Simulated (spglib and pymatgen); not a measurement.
Space group P6₃/mmc (No. 194); a = 4.3271 Å, b = 4.3271 Å, c = 5.5248 Å, α = 90.00°, β = 90.00°, γ = 120.00°

```json
[
 {"atom": "Pt", "site": "2a", "symmetry": "-3m.", "x": "0.0000", "y": "0.0000", "z": "0.0000"},
 {"atom": "Pb", "site": "2c", "symmetry": "-6m2", "x": "0.3333", "y": "0.6667", "z": "0.2500"}
]
```

Task: Generate every atomic position in the conventional cell.

Result: 4 atoms, in fractional coordinates:

```tsv
atom	x	y	z
Pt	0.0000	0.0000	0.0000
Pt	0.0000	0.0000	0.5000
Pb	0.3333	0.6667	0.2500
Pb	0.6667	0.3333	0.7500
```

Coordinates from mp-1066274 of the Materials Project (computed, not measured). By spglib and pymatgen, symprec 0.01 Å.
